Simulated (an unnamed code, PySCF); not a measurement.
Dissociation curve of HBr (cation, charge +1), lowest doublet found (which spin is the ground state isn't settled by this scan).

Levels: UHF/aug-cc-pVDZ (unnamed code); UHF/STO-3G = unrestricted Hartree-Fock/STO-3G (PySCF); NEVPT2 = SC NEVPT2 on CASSCF(7,5)/aug-cc-pVDZ, cores with 3d frozen (unnamed code); FCI = full CI/aug-cc-pVDZ, cores with 3d frozen (unnamed code).

Energies relative to the lowest point of each curve between 1.19 and 1.79 Å, where full CI is lowest, in eV:

| R / Å | UHF | UHF/STO-3G | NEVPT2 |
|---|---|---|---|
| 1.08 | 3.175 | 4.068 | 3.316 |
| 1.26 | 0.566 | 0.884 | 0.648 |
| 1.36 | 0.096 | 0.208 | 0.137 |
| 1.43 | 0.000 | 0.024 | 0.010 |
| 1.54 | 0.096 | 0.062 | 0.053 |
| 1.57 | 0.159 | 0.123 | 0.100 |
| 1.63 | 0.316 | 0.292 | 0.225 |
| 1.69 | 0.503 | 0.509 | 0.381 |
| 1.79 | 0.855 | 0.935 | 0.681 |
| 1.90 | 1.251 | 1.411 | 1.034 |
| 2.05 | 1.700 | 1.944 | 1.511 |
| 2.20 | 2.021 | 2.332 | 1.948 |

Task: Predict the corresponding FCI column.

Result: 1.08: 3.298; 1.26: 0.637; 1.36: 0.130; 1.43: 0.007; 1.54: 0.056; 1.57: 0.105; 1.63: 0.233; 1.69: 0.392; 1.79: 0.695; 1.90: 1.052; 2.05: 1.531; 2.20: 1.968 (eV).

The unrestricted determinant behind UHF, UHF/STO-3G is spin-contaminated at 1.90 to 5.13 Å (<S²> up to 1.8, against 0.75 for a pure doublet).
